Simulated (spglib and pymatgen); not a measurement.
Space group P6₃cm (No. 185); a = b = 5.9622 Å, c = 11.5816 Å, α = β = 90.00°, γ = 120.00°

```csv
atom,site,symmetry,x,y,z
Lu,2a,3.m,0.0000,0.0000,0.2236
Lu,4b,3..,0.3333,0.6667,0.2677
Fe,6c,..m,0.3337,0.3337,0.4992
O,6c,..m,0.3036,0.3036,0.3319
O,6c,..m,0.3636,0.3636,0.6637
O,2a,3.m,0.0000,0.0000,0.0259
O,4b,3..,0.3333,0.6667,0.4755
```

Problem. Which reflections appear in the electron diffraction pattern down [011]?

Solution. one of each Friedel pair, out to 0.89 1/Å (kinematic intensities, thin crystal, no double diffraction; above 0.5 % of the strongest):

```
hkl     g (1/Å)  d (Å)  I (%)
------  -------  -----  -----
2 -1 1    0.346  2.887     21
1 1 -1    0.346  2.887     21
1 -2 2    0.377  2.651     38
2 -2 2    0.424  2.358    3.5
0 2 -2    0.424  2.358    3.5
3 -2 2    0.541  1.849    1.5
1 2 -2    0.541  1.849    1.5
300       0.581  1.721    100
4 -2 2    0.693  1.443     14
2 2 -2    0.693  1.443     14
2 -4 4    0.755  1.325     10
5 -2 2    0.862  1.161    1.2
3 2 -2    0.862  1.161    1.2
5 -1 1    0.892  1.121    3.1
4 1 -1    0.892  1.121    3.1
```

Coordinates from mp-1193395 of the Materials Project (computed, not measured). By spglib and pymatgen, symprec 0.01 Å.
